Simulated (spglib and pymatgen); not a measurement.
Space group P-4m2 (No. 115); a = 4.506 Å, b = 4.506 Å, c = 6.349 Å, α = 90.00°, β = 90.00°, γ = 90.00°

```csv
atom,site,symmetry,x,y,z
Al,1a,-4m2,0.0000,0.0000,0.0000
In,1c,-4m2,0.5000,0.5000,0.5000
Sb,2g,2mm.,0.0000,0.5000,0.2334
```

In a 2×2×2 supercell of the conventional cell, repeated periodically, the Al atom at (0.0000, 0.0000, 0.0000) of the first cell is replaced by Sc; no atom relaxes.

Problem. What space group results, and how do the sites split?

Solution. Tetragonal, point group -42m (order 8, from 8), Pearson symbol tP32. (No energy is implied.) Sites in one of the equivalent settings:

Space group P-4m2 (No. 115); a = 9.012 Å, b = 9.012 Å, c = 12.698 Å, α = 90.00°, β = 90.00°, γ = 90.00°

```tsv
atom	site	symmetry	x	y	z
Sc	1a	-4m2	0.0000	0.0000	0.0000
Al	1d	-4m2	0.0000	0.0000	0.5000
Al	2g	2mm.	0.0000	0.5000	0.0000
Al	2g	2mm.	0.0000	0.5000	0.5000
Al	1b	-4m2	0.5000	0.5000	0.0000
Al	1c	-4m2	0.5000	0.5000	0.5000
In	8l	1	0.2500	0.2500	0.2500
Sb	4j	.m.	0.0000	0.2500	0.1167
Sb	4j	.m.	0.2500	0.0000	0.3833
Sb	4k	.m.	0.5000	0.2500	0.1167
Sb	4k	.m.	0.2500	0.5000	0.3833
```

The structure is the DFT-relaxed one (GGA, GGA+U or r2SCAN) of Materials Project entry mp-1228890. (spglib and pymatgen; tolerance 0.01 Å.)
